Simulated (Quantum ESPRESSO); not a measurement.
**Refining one setting for SrMg₃ (P1, 8 atoms in the cell)**

```
SrMg3
1.0
    7.14946     0.00000     0.00000
   -3.57473     6.19161     0.00000
    0.00000     0.00000     5.38612
Sr Mg
2 6
Direct
  0.66003   0.32637   0.75552
  0.33397   0.66285   0.25451
  0.14320   0.84661   0.75588
  0.84346   0.15050   0.24696
  0.30856   0.15547   0.24886
  0.71089   0.84764   0.74475
  0.15663   0.30533   0.74553
  0.84326   0.70524   0.24800
```

Method of the run: PBEsol, GBRV 1.5 ultrasoft (PBESOL) pseudopotentials (plane waves; Quantum ESPRESSO).

The starting cell comes from a database of computed structures (which also holds hypothetical and non-ambient phases and stackings), without a prior relaxation at this level. Its atoms were displaced at random from the sites of space group no. 194. Without a gap this mesh is coarse (it stands for a supercell whose shortest vector is 16 Å).

Held fixed: ecutwfc = 40 Ry; ecutrho = 200 Ry; occupations = smearing; smearing = fermi-dirac; degauss = 0.0073499 Ry; potentials = {Sr: sr_pbesol_v1.uspp.F.UPF, Mg: mg_pbesol_v1.4.uspp.F.UPF}; K_POINTS = automatic 3 3 3 0 0 0.

ΔF is the free energy per atom less that of the last row (7.3e-14 Ry).

The series runs over conv_thr = 0.0073 Ry; 0.00073 Ry; 7.3e-05 Ry; 7.3e-06 Ry; 7.3e-07 Ry; 7.3e-08 Ry; 7.3e-10 Ry; 1e-11 Ry; 7.3e-12 Ry; 7.3e-14 Ry.

Q: From which setting on does the pressure stay within 0.1 GPa of the last one?

A: From conv_thr = 7.3e-06 Ry on; the one before it is off by 0.38 GPa. The value it settles on is -0.52 GPa at this level of theory and with the other settings as held.

Q: From which setting on does the energy stay within 0.5 meV/atom of the last one?

A: From conv_thr = 0.00073 Ry on; the one before it is off by 3.6 meV/atom.

```
conv_thr    ΔF (meV/atom)  pressure (GPa)  largest force (eV/Å)  iterations
----------  -------------  --------------  --------------------  ----------
0.0073 Ry             3.6            3.04                 1.843           3
0.00073 Ry           0.09           -0.90                 0.274           5
7.3e-05 Ry           0.09           -0.90                 0.274           5
7.3e-06 Ry           0.00           -0.51                 0.255           7
7.3e-07 Ry           0.00           -0.51                 0.255           7
7.3e-08 Ry           0.00           -0.53                 0.239           9
7.3e-10 Ry           0.00           -0.52                 0.242          12
1e-11 Ry             0.00           -0.52                 0.242          14
7.3e-12 Ry           0.00           -0.52                 0.242          14
7.3e-14 Ry           0.00           -0.52                 0.242          16
```
